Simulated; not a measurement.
Potential energy curve for PH, singlet (an excited spin state: the ground state is a triplet).

- RHF/cc-pVTZ
- RMP2 = MP2 on RHF/cc-pVTZ, frozen core
- CASSCF(6,5)/cc-pVTZ
- MRCISD+Q = FIC MRCISD+Q on CASSCF(6,5)/cc-pVTZ, frozen core
- NEVPT2 = unnamed code with SC NEVPT2 on CASSCF(6,5)/cc-pVTZ, frozen core
- NEVPT4(SD) = FIC NEVPT4(SD) on CASSCF(6,5)/cc-pVTZ, frozen core run with an electronic-structure code
- RKS-B3LYP = restricted B3LYP/cc-pVTZ run with an electronic-structure code
- RKS-CAM-B3LYP = restricted CAM-B3LYP/cc-pVTZ
- RKS-PBE = restricted PBE/cc-pVTZ run with an electronic-structure code
- FCI = unnamed code with full CI/cc-pVTZ, frozen core

All curves are set to zero at 1.44 Å and compared with full CI in the same basis at 1.44, 1.50, 1.56, 1.64, 1.72, 1.86, 2.03, 2.19, 2.44, 2.74, 3.01, 3.42, 3.96, 4.67 Å.

Which method stays most parallel to full CI over these points, and which least?

MRCISD+Q has the smallest spread and RHF the largest. In order (kcal/mol): MRCISD+Q 0.43, NEVPT4(SD) 0.99, NEVPT2 3.38, CASSCF(6,5) 10.02, RKS-PBE 34.29, RMP2 34.47, RKS-B3LYP 42.94, RKS-CAM-B3LYP 61.80, RHF 87.46.

Errors against full CI at some of the points (kcal/mol):

```csv
method,1.86 Å,2.19 Å,3.01 Å,3.42 Å,4.67 Å
MRCISD+Q,-0.1,-0.2,-0.4,-0.4,-0.4
NEVPT4(SD),-0.4,-0.7,-0.9,-1.0,-0.9
NEVPT2,-1.6,-2.4,-3.2,-3.3,-3.3
"CASSCF(6,5)",-3.4,-5.8,-9.3,-9.8,-10.0
RKS-PBE,-2.0,-1.2,11.3,19.2,32.3
RMP2,3.0,7.4,25.0,32.0,26.5
RKS-B3LYP,0.0,1.9,17.1,26.2,42.8
RKS-CAM-B3LYP,1.6,5.3,25.9,37.9,61.8
RHF,4.8,11.6,39.7,55.2,87.5
```

The restricted form behind RHF, RMP2, RKS-B3LYP, RKS-CAM-B3LYP, RKS-PBE keeps the bonding electrons paired and can't separate into open-shell fragments. The T1 diagnostic of CCSD on the restricted reference of RMP2 exceeds 0.045 at 2.74 to 4.67 Å. Also computed but left out beside FCI, since their determinant holds another spin at the minimum (<S²> over 0.7 above the pure value): UHF, UMP2, UCCSD, UCCSD(T), UKS-B3LYP, UKS-CAM-B3LYP, UKS-PBE, UKS-B3LYP/6-31G*, UKS-M06-2X/6-31G*, UHF/6-31G*, UKS-LDA (SVWN5)/6-31G*.
